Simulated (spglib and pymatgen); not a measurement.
# LiGe in I4₁/amd

Space group I4₁/amd, origin choice 1 (No. 141); a = b = 4.0314 Å, c = 23.0138 Å, α = β = γ = 90.00°

```json
[
 {"atom": "Li", "site": "4a", "symmetry": "-4m2", "x": "0.0000", "y": "0.0000", "z": "0.0000"},
 {"atom": "Li", "site": "8e", "symmetry": "2mm.", "x": "0.0000", "y": "0.0000", "z": "0.1627"},
 {"atom": "Ge", "site": "4b", "symmetry": "-4m2", "x": "0.0000", "y": "0.0000", "z": "0.5000"},
 {"atom": "Ge", "site": "8e", "symmetry": "2mm.", "x": "0.0000", "y": "0.0000", "z": "0.3262"}
]
```

### Question
Decompose the zone-centre vibrations into irreducible representations and say which are IR or Raman active.

### Answer
Point group 4/mmm, 12 atoms in the primitive cell, 36 modes. Γ = 2A1g + 4B1g + 6Eg + 4A2u + 2B2u + 6Eu. Acoustic: A2u + Eu. IR active: 3A2u + 5Eu. Raman active: 2A1g + 4B1g + 6Eg. Silent: 2B2u. (Labels as in phonopy's character tables, standard setting.)

Coordinates from mp-8490 of the Materials Project (computed, not measured). (spglib and pymatgen; tolerance 0.01 Å.)
